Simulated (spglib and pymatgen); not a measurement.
Simulated powder pattern, Co Kα, λ = 1.79026 Å (kinematic, ideal powder, no thermal factors, no anomalous dispersion; the 14 strongest lines at most, above 1 %, up to 2θ = 90°):

| 2θ (°) | I/Imax (%) |
|---|---|
| 17.75 | 14 |
| 35.94 | 7.4 |
| 37.30 | 20 |
| 41.59 | 49 |
| 52.76 | 100 |
| 53.77 | 54 |
| 55.13 | 13 |
| 57.08 | 2.7 |
| 66.38 | 5.3 |
| 76.19 | 5.5 |
| 79.51 | 17 |
| 80.63 | 17 |

Question: To which candidate does the pattern belong?
A) CuI, P4/nmm, origin choice 1 (No. 129), a = b = 4.0902 Å, c = 6.5515 Å, α = β = γ = 90.00°
B) GaSe, R3m, hexagonal axes (No. 160), a = b = 3.7742 Å, c = 26.1141 Å, α = β = 90.00°, γ = 120.00°
C) GaSb, F-43m (No. 216), a = b = c = 6.1372 Å, α = β = γ = 90.00°
D) Ga2Cu, P4/mmm (No. 123), a = b = 2.7994 Å, c = 5.8033 Å, α = β = γ = 90.00°

Answer: D, Ga2Cu, P4/mmm (No. 123), a = b = 2.7994 Å, c = 5.8033 Å, α = β = γ = 90.00°

Other candidates: GaSb, DFT-relaxed, Materials Project mp-1156; CuI, DFT-relaxed, Materials Project mp-22863; GaSe, DFT-relaxed, Materials Project mp-11342.

Structure: Materials Project mp-11359, relaxed with DFT. Worked out with spglib and pymatgen to 0.01 Å.
